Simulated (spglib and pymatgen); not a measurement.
Simulated powder pattern, Cu Kα, λ = 1.54184 Å (kinematic, ideal powder, no thermal factors, no anomalous dispersion; the 14 strongest lines at most, above 1 %, up to 2θ = 90°):

| 2θ (°) | I/Imax (%) |
|---|---|
| 18.12 | 7.1 |
| 23.72 | 22 |
| 35.28 | 31 |
| 36.27 | 100 |
| 36.71 | 17 |
| 44.64 | 38 |
| 51.83 | 9.2 |
| 58.13 | 14 |
| 59.12 | 16 |
| 64.96 | 12 |
| 65.82 | 18 |
| 70.75 | 7.2 |
| 76.74 | 22 |
| 77.00 | 7.4 |

**Question.** Pick the candidate that matches the pattern.
(A) Si4P4Ru, P1 (No. 1), a = 4.9492 Å, b = 5.6461 Å, c = 6.1759 Å, α = 85.54°, β = 68.27°, γ = 70.68°
(B) Ce(PRu)2, I4/mmm (No. 139), a = b = 4.0602 Å, c = 9.7934 Å, α = β = γ = 90.00°
(C) Ce(GeRu)2, I4/mmm (No. 139), a = b = 4.2719 Å, c = 9.9677 Å, α = β = γ = 90.00°
(D) Ce(SiRu)2, I4/mmm (No. 139), a = b = 4.1971 Å, c = 9.7002 Å, α = β = γ = 90.00°

**Answer.** B, Ce(PRu)2, I4/mmm (No. 139), a = b = 4.0602 Å, c = 9.7934 Å, α = β = γ = 90.00°

Other candidates: Ce(GeRu)2, DFT-relaxed, Materials Project mp-22343; Ce(SiRu)2, DFT-relaxed, Materials Project mp-3566; Si4P4Ru, DFT-relaxed, Materials Project mp-14983.

The structure is the DFT-relaxed one (GGA, GGA+U or r2SCAN) of Materials Project entry mp-574244. Analysis: spglib and pymatgen, 0.01 Å.
